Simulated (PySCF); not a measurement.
Gas-phase reaction: 3 CH3 + 2 H2CSiH2 = CH3SiH2 + Si(CH3)4

Computed with PySCF and rigid-rotor harmonic-oscillator thermochemistry at 1 bar. † marks an energy on the PBE0/def2-TZVP geometry and frequencies; other levels use their own. CCSD(T) freezes the core. 6-31G* has spherical d functions here. Open shells (unrestricted): CH3 (multiplicity 2), CH3SiH2 (multiplicity 2); the rest are closed-shell singlets. B3LYP is the form with VWN-RPA correlation. H2CSiH2, CH3SiH2: computed as isolated molecules; such fragments, hydroxides, amides, oligomers or adducts are transient or little studied in the gas. CCSD(T) isn't extrapolated to the basis-set limit. The harmonic model lacks anharmonicity and excited electronic states, which grow with temperature; levels with a mode under 35 cm⁻¹ are left out. Internal rotation in CH3SiH2, Si(CH3)4 is treated as a harmonic vibration of one conformer, which makes the entropy rough.

ΔH° and ΔS° at 298 K: B3LYP/6-31G* -862 kJ, -452 J/K; BLYP/def2-TZVP† -789 kJ, -449 J/K; CCSD(T)/def2-SVP† -859 kJ, -449 J/K; HF/6-31G* -755 kJ, -462 J/K; M06-2X/def2-TZVP† -922 kJ, -449 J/K.

### Question
With the heat capacities included, give log10 K (1 bar) at 800, 1000, 1400, 1600, 2500 K from B3LYP/6-31G*, BLYP/def2-TZVP†, CCSD(T)/def2-SVP†, HF/6-31G*, M06-2X/def2-TZVP†.

### Answer
| T (K) | B3LYP/6-31G* | BLYP/def2-TZVP† | CCSD(T)/def2-SVP† | HF/6-31G* | M06-2X/def2-TZVP† |
|---|---|---|---|---|---|
| 800 | 32.5 | 27.9 | 32.5 | 24.9 | 36.6 |
| 1000 | 21.3 | 17.7 | 21.4 | 15.0 | 24.6 |
| 1400 | 8.6 | 6.1 | 8.7 | 3.9 | 11.1 |
| 1600 | 4.7 | 2.5 | 4.9 | 0.5 | 6.9 |
| 2500 | -4.9 | -6.2 | -4.7 | -7.9 | -3.4 |
